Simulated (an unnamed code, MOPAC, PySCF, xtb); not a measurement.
Isomers of C3H3NO: 1 is c1ncoc1, 2 is c1oncc1; one conformer of each (the lowest of an xTB search), B3LYP-D3(BJ)/def2-TZVP minima.
Isomer 1 (charge 0, multiplicity 1):
```xyz
8

C     -0.90711    -0.41621     0.23990
C     -0.58270     0.79363    -0.26385
O      0.77902     0.84097    -0.39650
C      1.20156    -0.36884     0.04469
N      0.25591    -1.15256     0.43260
H     -1.87846    -0.81373     0.47783
H     -1.13097     1.66783    -0.56231
H      2.26275    -0.55110     0.02764
```
Isomer 2 (charge 0, multiplicity 1):
```xyz
8

C      0.0088     0.7325    -0.2674
C      1.0836    -0.1437     0.0401
N      0.6682    -1.3044     0.4683
O     -0.7249    -1.2258     0.4555
C     -1.0862    -0.0118     0.0167
H      0.0510     1.7414    -0.6360
H      2.1447     0.0356    -0.0374
H     -2.1451     0.1764    -0.0399
```

No zero-point or thermal terms.

Cores are frozen in the correlated methods. Rows in 6-31G* carry no dispersion term and start afresh at each structure (6-31G* with six Cartesian d functions). The state that PM7 reach isn't checked; PM7 holds dispersion and hydrogen-bond terms.

Codes used: unnamed code; MOPAC for PM7 (differences of heats of formation); PySCF for 6-31G* rows, the dispersion terms; xtb for the GFN methods.

```
level                     electronic energy of isomer 2 less that of isomer 1 (kcal/mol)
------------------------  --------------------------------------------------------------
PM7                                                                                22.23
GFN1-xTB                                                                           25.52
BP86/6-31G*                                                                          [?]
r2SCAN-D4/def2-TZVPP                                                                 [?]
B3LYP-D4/def2-TZVPP                                                                22.70
BHLYP/def2-TZVPP                                                                   25.50
B2PLYP-D3(BJ)/def2-TZVPP                                                           22.83
MP2/cc-pVDZ                                                                        23.57
CCSD/cc-pVDZ                                                                       24.00
```

Question: Some entries are withheld; supply them.

Answer: 
- BP86/6-31G*, electronic energy of isomer 2 less that of isomer 1 (kcal/mol): 19.95
- r2SCAN-D4/def2-TZVPP, electronic energy of isomer 2 less that of isomer 1 (kcal/mol): 21.72
